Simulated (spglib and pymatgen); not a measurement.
Space group C2/m (No. 12); a = 6.0762 Å, b = 10.5146 Å, c = 7.0529 Å, α = 90.00°, β = 106.48°, γ = 90.00°

```csv
atom,site,symmetry,x,y,z
Mn,4g,2,0.0000,0.3332,0.0000
P,4i,m,0.0538,0.0000,0.1622
S,8j,1,0.2405,0.1613,0.2391
S,4i,m,0.2564,0.5000,0.2391
```

### Question
How many optical modes are there at Γ, of which symmetry, and which show in IR and Raman spectra?

### Answer
Point group 2/m, 10 atoms in the primitive cell, 30 modes. Γ = 8Ag + 7Bg + 6Au + 9Bu. Acoustic: Au + 2Bu. IR active: 5Au + 7Bu. Raman active: 8Ag + 7Bg. Silent: none. (Labels as in phonopy's character tables, standard setting.)

The structure is the DFT-relaxed one (GGA, GGA+U or r2SCAN) of Materials Project entry mp-8613. Worked out with spglib and pymatgen to 0.01 Å.
